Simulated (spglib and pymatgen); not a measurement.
```cif
data_Cu2Nd6S14Si2
_chemical_formula_sum 'Nd6 Si2 Cu2 S14'
_space_group_name_H-M_alt 'P63'
_space_group_IT_number 173
_space_group_name_Hall 'P 6c'
_cell_length_a 10.19380
_cell_length_b 10.19380
_cell_length_c 5.79347
_cell_angle_alpha 90.000
_cell_angle_beta 90.000
_cell_angle_gamma 120.000
loop_
_atom_site_label
_atom_site_type_symbol
_atom_site_symmetry_multiplicity
_atom_site_Wyckoff_symbol
_atom_site_fract_x
_atom_site_fract_y
_atom_site_fract_z
_atom_site_occupancy
Nd1 Nd 6 c 0.35670 0.23208 0.24745 1
Si1 Si 2 b 0.33333 0.66667 0.33327 1
Cu1 Cu 2 a 0.00000 0.00000 0.22105 1
S1 S 6 c 0.11234 0.58788 0.47716 1
S2 S 6 c 0.08747 0.25190 0.23270 1
S3 S 2 b 0.66667 0.33333 0.46846 1
```

Q: Which tensor components does the point group allow?

A: 
| Property | Value |
|---|---|
| Point group | 6 |
| Centre of inversion | no |
| Chiral (Sohncke) group | yes |
| Spontaneous polarisation | allowed, components z |
| Dielectric tensor | 2 independent; non-zero ε11, ε22, ε33 |
| Piezoelectric tensor | 4 independent; non-zero d14, d15, d24, d25, d31, d32, d33 |
| Elastic tensor | 5 independent; non-zero C11, C12, C13, C22, C23, C33, C44, C55, C66 |

(Cartesian frame: a along x, b in the xy plane; Voigt indices.)

Structure: Materials Project mp-556975, relaxed with DFT. Analysis: spglib and pymatgen, 0.01 Å.
